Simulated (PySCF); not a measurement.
These are B3LYP-D3(BJ)/def2-TZVP // PBE-D3(BJ)/def2-SVP run with PySCF 2.14.0 values and carry that method's errors. Isolated molecules, 0 K electronic values unless said otherwise. One relaxed conformer stands for a flexible species; it need not be the lowest. B3LYP has the VWN-RPA correlation part, as in Gaussian. 

Reference species: [Nb(OH)5] (neutral, multiplicity 1).

```
Quantity              Result
-------------------  -------
HOMO–LUMO gap        6.35 eV
coordination number        5
```

Changed species: [Nb(OH)3(NH2)2] (2 of 5 OH replaced by NH2; the reference has 0 of 5 OH replaced by NH2).

Task: What does the change do to the HOMO–LUMO gap and coordination number?

Result: the HOMO–LUMO gap drops by 1.35 eV, to 5.00 eV; the coordination number stays essentially unchanged.
